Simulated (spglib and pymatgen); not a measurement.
Al₃GePd₄: one structure

An unreduced description of a crystal follows.

```yaml
crystal:
  lattice:
    - [2.96707, -3.44270, -1.90983]
    - [1.45967, -2.24736, -6.44878]
    - [2.15820, 5.57860, 6.10676]
  atoms:
    - { symbol: Al, position: [0.50254, 0.89901, 0.38198] }
    - { symbol: Al, position: [0.81163, 0.09589, 0.07289] }
    - { symbol: Al, position: [0.99657, 0.22004, 0.88795] }
    - { symbol: Ge, position: [0.69370, 0.40498, 0.57600] }
    - { symbol: Pd, position: [0.20871, 0.69742, 0.37732] }
    - { symbol: Pd, position: [0.50115, 0.90773, 0.08488] }
    - { symbol: Pd, position: [0.00390, 0.60979, 0.58213] }
    - { symbol: Pd, position: [0.29884, 0.40498, 0.87857] }
```

Q: What is the symmetry of this crystal? Give space group, standard cell and sites.

A: Trigonal, point group 3, Pearson symbol hR8; the primitive cell holds 8 atoms. Sites, in one of the equivalent choices of origin:

Space group R3, hexagonal axes (No. 146); a = b = 6.9834 Å, c = 8.5102 Å, α = β = 90.00°, γ = 120.00°

| atom | site | symmetry | x | y | z |
|---|---|---|---|---|---|
| Al | 9b | 1 | 0.4403 | 0.0656 | 0.2173 |
| Ge | 3a | 3. | 0.0000 | 0.0000 | 0.3457 |
| Pd | 3a | 3. | 0.0000 | 0.0000 | 0.6483 |
| Pd | 9b | 1 | 0.2340 | 0.2632 | 0.1178 |

The structure is the DFT-relaxed one (GGA, GGA+U or r2SCAN) of Materials Project entry mp-1228473. Worked out with spglib and pymatgen to 0.01 Å.
